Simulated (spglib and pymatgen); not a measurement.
Simulated powder pattern, Cu Kα, λ = 1.54184 Å (kinematic, ideal powder, no thermal factors, no anomalous dispersion; the 14 strongest lines at most, above 1 %, up to 2θ = 90°):

| 2θ (°) | I/Imax (%) |
|---|---|
| 3.98 | 28 |
| 7.96 | 19 |
| 11.95 | 78 |
| 31.14 | 100 |
| 35.18 | 18 |
| 37.73 | 44 |
| 43.66 | 19 |
| 46.96 | 12 |
| 50.75 | 33 |
| 52.34 | 9.7 |
| 54.11 | 21 |
| 60.75 | 14 |
| 80.75 | 15 |
| 83.04 | 12 |

**Question.** Pick the candidate that matches the pattern.
(A) Li(TiSe2)3, P-3m1 (No. 164), a = b = 3.5978 Å, c = 22.2187 Å, α = β = 90.00°, γ = 120.00°
(B) Li(TiTe2)5, P-1 (No. 2), a = 6.6277 Å, b = 7.9901 Å, c = 9.6491 Å, α = 110.69°, β = 109.95°, γ = 90.14°
(C) TiTeSe, P3m1 (No. 156), a = b = 3.6851 Å, c = 6.6348 Å, α = β = 90.00°, γ = 120.00°
(D) ZrTiSe4, P2/m (No. 10), a = 6.3979 Å, b = 3.6794 Å, c = 6.6608 Å, α = γ = 90.00°, β = 90.21°

**Answer.** A, Li(TiSe2)3, P-3m1 (No. 164), a = b = 3.5978 Å, c = 22.2187 Å, α = β = 90.00°, γ = 120.00°

Other candidates: Li(TiTe2)5, DFT-relaxed, Materials Project mp-1222772; TiTeSe, DFT-relaxed, Materials Project mp-1216648; ZrTiSe4, DFT-relaxed, Materials Project mp-570062.

Structure: Materials Project mp-8132, relaxed with DFT. (spglib and pymatgen; tolerance 0.01 Å.)
